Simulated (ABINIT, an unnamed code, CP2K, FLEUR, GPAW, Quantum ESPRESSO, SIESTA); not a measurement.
Be5Pt (P1, 6 atoms in the cell) computed with different codes at matched settings

Self-consistent single point.

```yaml
crystal:
  lattice:
    - [0.00000, 2.98130, 2.98130]
    - [2.98130, 0.00000, 2.98130]
    - [2.98130, 2.98130, 0.00000]
  atoms:
    - { symbol: Be, position: [0.25693, 0.26616, 0.24625] }
    - { symbol: Be, position: [0.63690, 0.61105, 0.12134] }
    - { symbol: Be, position: [0.60390, 0.12570, 0.62981] }
    - { symbol: Be, position: [0.61243, 0.62373, 0.64228] }
    - { symbol: Be, position: [0.12997, 0.63446, 0.61194] }
    - { symbol: Pt, position: [0.00987, 0.98889, 0.99839] }
```

All programs got the same cell, k-point mesh and kind of occupations (in the unnamed code's words: kpoints.mp_grid.grid = 5 5 5; scf.occupations.method = fermi_dirac; scf.occupations.width = 0.136 eV); potentials, basis and cutoffs are each program's usual ones.

```tsv
code	model	pressure (GPa)	largest force (eV/Å)	cutoff
unnamed code	PBEsol, default PAW files made with PBE	-1.11	0.870	420 eV
FLEUR	PBEsol, all-electron FLAPW (FLEUR), scalar-relativistic valence	–	0.874	Kmax 4.4 1/bohr
CP2K	PBEsol, GPW, DZVP-MOLOPT-SR-GTH basis, GTH-PBE potentials (GTH_POTENTIALS)	-1.19	0.937	grid 600 Ry
ABINIT	PBEsol, norm-conserving pseudopotentials (PseudoDojo nc-sr-04 PBEsol standard)	-0.66	0.877	44 Ha
Quantum ESPRESSO	PBEsol, PSlibrary PAW (PBE) pseudopotentials	-1.25	0.875	45 Ry
SIESTA	GGA PBEsol, numerical atomic orbitals DZP, PseudoDojo PBEsol standard norm-conserving potentials (rewritten from UPF to PSML)	-3.58	–	grid 350 Ry
GPAW	PBEsol, GPAW PAW datasets PBEsol (made by gpaw-setup)	-0.88	0.871	800 eV
```

Size of the force on each atom (eV/Å): Sizes of forces hide their directions.

| code | Be1 | Be2 | Be3 | Be4 | Be5 | Pt6 |
|---|---|---|---|---|---|---|
| unnamed code | 0.355 | 0.533 | 0.646 | 0.870 | 0.341 | 0.658 |
| FLEUR | 0.356 | 0.536 | 0.649 | 0.874 | 0.341 | 0.663 |
| CP2K | 0.391 | 0.589 | 0.690 | 0.937 | 0.313 | 0.687 |
| ABINIT | 0.361 | 0.539 | 0.651 | 0.877 | 0.344 | 0.663 |
| Quantum ESPRESSO | 0.355 | 0.536 | 0.649 | 0.875 | 0.341 | 0.661 |
| GPAW | 0.355 | 0.533 | 0.647 | 0.871 | 0.342 | 0.660 |

A dash marks a value that a program does not give, or that is left out as unsure.

The spread over the programs that give each value: pressure within 2.92 GPa; largest force within 0.067 eV/Å.

The starting cell comes from a database of computed structures (which also holds hypothetical and non-ambient phases and stackings), without a prior relaxation at this level. Its atoms were displaced at random from the sites of space group no. 216. On the unnamed code's run: Spin-orbit coupling is off. Spin polarisation is off.

Task: Why do the programs differ, and what cannot be compared?

Result: Differences of this kind can come from the potentials, where these differ, and from what each basis and cutoff leave unconverged. The valence holds different numbers of electrons (unnamed code 28, FLEUR 26, CP2K 38, ABINIT 38, Quantum ESPRESSO 20, SIESTA 38, GPAW 26). The zero of total energies and Fermi levels follows the potentials and each program's conventions, so they are not compared here. CP2K and SIESTA use small atom-centred bases, whose incompleteness enters pressures, forces and empty levels differently from a plane-wave cutoff. FLEUR treats all electrons, but the usual bases taken here (sphere radii, linearisation, local orbitals, empty states) were not tested for convergence, so the values are no reference for the others. The unnamed code's pressure is given at a fixed set of plane waves, as the other plane-wave codes print theirs; with its correction for the finite basis it is -1.07 GPa. In the pressure, SIESTA (by 2.58) lies more than 1 GPa from the median of the plane-wave programs.

Keys are those of the unnamed code.
